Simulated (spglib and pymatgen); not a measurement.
## Co$_{2}$P: a form to analyse

Co₂P: hexagonal, a = 5.7046 Å, b = 5.7046 Å, c = 3.3630 Å, α = 90.00°, β = 90.00°, γ = 120.00°.

Give the spacings of the planes (1 -1 1) and (310) and the angle between them.

d(1 -1 1) = 2.780 Å, d(310) = 1.370 Å, angle between normals 81.0°; both lie in the zone [-1 3 4].

Compute d for (110) and (-1 -1 3) and their interplanar angle.

d(110) = 2.852 Å, d(-1 -1 3) = 1.043 Å, angle between normals 111.5°; both lie in the zone [1 -1 0].

Compute d for (021) and (2 1 -2) and their interplanar angle.

d(021) = 1.991 Å, d(2 1 -2) = 1.250 Å, angle between normals 91.8°; both lie in the zone [-5 2 -4].

Structure: Materials Project mp-13446, relaxed with DFT. Worked out with spglib and pymatgen to 0.01 Å.
